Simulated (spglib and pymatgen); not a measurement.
**ErH3O3: one structure**

A powder of ErH$_{3}$O$_{3}$ is hexagonal.

Simulated powder pattern, Cu Kα, λ = 1.54184 Å (kinematic, ideal powder, no thermal factors, no anomalous dispersion; the 18 strongest lines at most, above 1 %, up to 2θ = 90°):

```tsv
2θ (°)	I/Imax (%)
16.18	100
28.21	77
30.40	99
32.69	18
41.95	69
43.71	14
49.93	26
51.32	66
52.52	9.9
55.32	8.5
58.34	12
60.68	20
67.21	22
70.65	6.8
75.39	15
80.30	12
81.38	19
82.33	9.2
```

Assign Miller indices and find the cell.

Centring P, a = b = 6.3269 Å, c = 3.4850 Å, α = β = 90.00°, γ = 120.00°. Lines: 16.18° (1 0 -1 0), 28.21° (1 1 -2 0), 30.40° (1 0 -1 1), 32.69° (2 0 -2 0), 41.95° (2 0 -2 1), 43.71° (2 1 -3 0)+(1 2 -3 0), 49.93° (3 0 -3 0), 51.32° (2 1 -3 1)+(1 2 -3 1), 52.52° (0002), 55.32° (1 0 -1 2), 58.34° (2 2 -4 0), 60.68° (1 1 -2 2), 67.21° (1 3 -4 1)+(3 1 -4 1), 70.65° (2 1 -3 2)+(1 2 -3 2), 75.39° (3 0 -3 2), 80.30° (4 1 -5 0)+(1 4 -5 0), 81.38° (2 3 -5 1)+(3 2 -5 1), 82.33° (2 2 -4 2). The structure behind the pattern has space group P6₃/m (No. 176); the lines alone need not fix it.

Coordinates from mp-24645 of the Materials Project (computed, not measured). By spglib and pymatgen, symprec 0.01 Å.
